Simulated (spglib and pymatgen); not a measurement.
Space group C2/m (No. 12); a = 20.615 Å, b = 4.018 Å, c = 9.743 Å, α = γ = 90.00°, β = 104.71°

```
atom  site  symmetry       x       y       z
----  ----  --------  ------  ------  ------
Rb      2d       2/m  0.0000  0.5000  0.5000
Cr      2a       2/m  0.0000  0.0000  0.0000
Cr      4i         m  0.3407  0.0000  0.0178
Cr      4i         m  0.2960  0.0000  0.6688
Te      4i         m  0.0741  0.5000  0.1557
Te      4i         m  0.0872  0.0000  0.8285
Te      4i         m  0.1714  0.0000  0.4912
Te      4i         m  0.2387  0.0000  0.1569
```

Generate every atomic position in the conventional cell.

28 atoms, in fractional coordinates:

```json
[
 {"atom": "Rb", "x": "0.0000", "y": "0.5000", "z": "0.5000"},
 {"atom": "Rb", "x": "0.5000", "y": "0.0000", "z": "0.5000"},
 {"atom": "Cr", "x": "0.0000", "y": "0.0000", "z": "0.0000"},
 {"atom": "Cr", "x": "0.5000", "y": "0.5000", "z": "0.0000"},
 {"atom": "Cr", "x": "0.1593", "y": "0.5000", "z": "0.9822"},
 {"atom": "Cr", "x": "0.3407", "y": "0.0000", "z": "0.0178"},
 {"atom": "Cr", "x": "0.6593", "y": "0.0000", "z": "0.9822"},
 {"atom": "Cr", "x": "0.8407", "y": "0.5000", "z": "0.0178"},
 {"atom": "Cr", "x": "0.2040", "y": "0.5000", "z": "0.3312"},
 {"atom": "Cr", "x": "0.2960", "y": "0.0000", "z": "0.6688"},
 {"atom": "Cr", "x": "0.7040", "y": "0.0000", "z": "0.3312"},
 {"atom": "Cr", "x": "0.7960", "y": "0.5000", "z": "0.6688"},
 {"atom": "Te", "x": "0.0741", "y": "0.5000", "z": "0.1557"},
 {"atom": "Te", "x": "0.4259", "y": "0.0000", "z": "0.8443"},
 {"atom": "Te", "x": "0.5741", "y": "0.0000", "z": "0.1557"},
 {"atom": "Te", "x": "0.9259", "y": "0.5000", "z": "0.8443"},
 {"atom": "Te", "x": "0.0872", "y": "0.0000", "z": "0.8285"},
 {"atom": "Te", "x": "0.4128", "y": "0.5000", "z": "0.1715"},
 {"atom": "Te", "x": "0.5872", "y": "0.5000", "z": "0.8285"},
 {"atom": "Te", "x": "0.9128", "y": "0.0000", "z": "0.1715"},
 {"atom": "Te", "x": "0.1714", "y": "0.0000", "z": "0.4912"},
 {"atom": "Te", "x": "0.3286", "y": "0.5000", "z": "0.5088"},
 {"atom": "Te", "x": "0.6714", "y": "0.5000", "z": "0.4912"},
 {"atom": "Te", "x": "0.8286", "y": "0.0000", "z": "0.5088"},
 {"atom": "Te", "x": "0.2387", "y": "0.0000", "z": "0.1569"},
 {"atom": "Te", "x": "0.2613", "y": "0.5000", "z": "0.8431"},
 {"atom": "Te", "x": "0.7387", "y": "0.5000", "z": "0.1569"},
 {"atom": "Te", "x": "0.7613", "y": "0.0000", "z": "0.8431"}
]
```

Structure: Materials Project mp-975531, relaxed with DFT. Analysis: spglib and pymatgen, 0.01 Å.
